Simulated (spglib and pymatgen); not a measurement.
# ReP$_{4}$: one structure

Space group Pbca (No. 61); a = 6.247 Å, b = 9.258 Å, c = 10.869 Å, α = 90.00°, β = 90.00°, γ = 90.00°

| atom | site | symmetry | x | y | z |
|---|---|---|---|---|---|
| Re | 8c | 1 | 0.1222 | 0.1095 | 0.0760 |
| P | 8c | 1 | 0.0014 | 0.2085 | 0.4302 |
| P | 8c | 1 | 0.0621 | 0.2833 | 0.2360 |
| P | 8c | 1 | 0.3116 | 0.4474 | 0.2386 |
| P | 8c | 1 | 0.2563 | 0.0435 | 0.4184 |

Problem. Compute the powder pattern for neutron radiation (λ = 1.5401 Å).

Solution. Simulated powder pattern, neutron, λ = 1.5401 Å (kinematic, ideal powder, no thermal factors, coherent scattering alone; the 30 strongest lines at most, above 1 %, up to 2θ = 90°):

```json
[
 {"2θ (°)": "18.96", "d (Å)": "4.675", "I/Imax (%)": "18", "hkl": "(111)"},
 {"2θ (°)": "30.16", "d (Å)": "2.960", "I/Imax (%)": "20", "hkl": "(210)"},
 {"2θ (°)": "31.29", "d (Å)": "2.856", "I/Imax (%)": "18", "hkl": "(211)"},
 {"2θ (°)": "31.32", "d (Å)": "2.853", "I/Imax (%)": "100", "hkl": "(023)"},
 {"2θ (°)": "34.60", "d (Å)": "2.589", "I/Imax (%)": "51", "hkl": "(220)"},
 {"2θ (°)": "36.40", "d (Å)": "2.466", "I/Imax (%)": "19", "hkl": "(132)"},
 {"2θ (°)": "44.46", "d (Å)": "2.036", "I/Imax (%)": "31", "hkl": "(232)"},
 {"2θ (°)": "44.92", "d (Å)": "2.016", "I/Imax (%)": "12", "hkl": "(142)"},
 {"2θ (°)": "45.36", "d (Å)": "1.997", "I/Imax (%)": "11", "hkl": "(311)"},
 {"2θ (°)": "46.66", "d (Å)": "1.944", "I/Imax (%)": "14", "hkl": "(302)"},
 {"2θ (°)": "46.81", "d (Å)": "1.939", "I/Imax (%)": "32", "hkl": "(134)"},
 {"2θ (°)": "47.74", "d (Å)": "1.903", "I/Imax (%)": "11", "hkl": "(312)"},
 {"2θ (°)": "48.43", "d (Å)": "1.878", "I/Imax (%)": "18", "hkl": "(233)"},
 {"2θ (°)": "48.62", "d (Å)": "1.871", "I/Imax (%)": "16", "hkl": "(321)"},
 {"2θ (°)": "50.31", "d (Å)": "1.812", "I/Imax (%)": "44", "hkl": "(006)"},
 {"2θ (°)": "52.15", "d (Å)": "1.752", "I/Imax (%)": "35", "hkl": "(151)+(215)"},
 {"2θ (°)": "53.61", "d (Å)": "1.708", "I/Imax (%)": "14", "hkl": "(234)"},
 {"2θ (°)": "54.01", "d (Å)": "1.696", "I/Imax (%)": "15", "hkl": "(144)"},
 {"2θ (°)": "55.48", "d (Å)": "1.654", "I/Imax (%)": "44", "hkl": "(243)"},
 {"2θ (°)": "56.49", "d (Å)": "1.627", "I/Imax (%)": "19", "hkl": "(314)"},
 {"2θ (°)": "59.79", "d (Å)": "1.545", "I/Imax (%)": "10", "hkl": "(216)"},
 {"2θ (°)": "62.50", "d (Å)": "1.484", "I/Imax (%)": "33", "hkl": "(226)+(315)"},
 {"2θ (°)": "62.52", "d (Å)": "1.484", "I/Imax (%)": "16", "hkl": "(161)"},
 {"2θ (°)": "65.70", "d (Å)": "1.420", "I/Imax (%)": "11", "hkl": "(063)"},
 {"2θ (°)": "73.00", "d (Å)": "1.295", "I/Imax (%)": "12", "hkl": "(440)"},
 {"2θ (°)": "73.64", "d (Å)": "1.285", "I/Imax (%)": "15", "hkl": "(255)+(171)"},
 {"2θ (°)": "82.43", "d (Å)": "1.169", "I/Imax (%)": "24", "hkl": "(157)+(444)"},
 {"2θ (°)": "82.44", "d (Å)": "1.169", "I/Imax (%)": "16", "hkl": "(029)"},
 {"2θ (°)": "83.60", "d (Å)": "1.155", "I/Imax (%)": "13", "hkl": "(238)"},
 {"2θ (°)": "89.24", "d (Å)": "1.096", "I/Imax (%)": "10", "hkl": "(347)"}
]
```

Coordinates from mp-27267 of the Materials Project (computed, not measured). (spglib and pymatgen; tolerance 0.01 Å.)
